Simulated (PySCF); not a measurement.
Gas-phase reaction: 4 SiH + 3 H2 → 2 Si2H5

Energies from PySCF, thermal terms from the rigid-rotor harmonic-oscillator model, ideal gas at 1 bar. † marks an energy on the PBE0/def2-TZVP geometry and frequencies; other levels use their own. MP2 freezes the core. Open shells (unrestricted): SiH (multiplicity 2, electronic degeneracy 4), Si2H5 (multiplicity 2); the rest are closed-shell singlets. Spin-orbit splitting is ignored; it lowers the true energy and changes the entropy of SiH. Si2H5: computed as isolated molecules; such fragments, hydroxides, amides, oligomers or adducts are transient or little studied in the gas. MP2 isn't extrapolated to the basis-set limit; its ΔH°(298 K) is -1031.2 kJ in def2-SVP and -1064.4 kJ in def2-TZVPP. The harmonic model lacks anharmonicity and excited electronic states, which grow with temperature; levels with a mode under 35 cm⁻¹ are left out. Internal rotation in Si2H5 is treated as a harmonic vibration of one conformer, which makes the entropy rough.

```tsv
level	ΔE electronic, kJ	ΔH°(298 K), kJ	ΔS°(298 K), J/K	ΔG°(1200 K), kJ
MP2/def2-SVP†	-1081	-1031	-601	-302
PBE/def2-SVP	-1127	-1079	-599	-354
PBE/def2-TZVP†	-1104	-1055	-601	-325
PBE0/def2-QZVP†	-1130	-1081	-601	-351
PBE0/def2-SVP†	-1145	-1096	-601	-367
PBE0/def2-TZVP	-1131	-1081	-601	-352
ωB97M-V/def2-TZVP†	-1079	-1030	-601	-300
ωB97X-V/def2-TZVP†	-1137	-1087	-601	-358
```
ΔH° is lowest at PBE0/def2-SVP† and highest at ωB97M-V/def2-TZVP†. No reference value is set beside these.
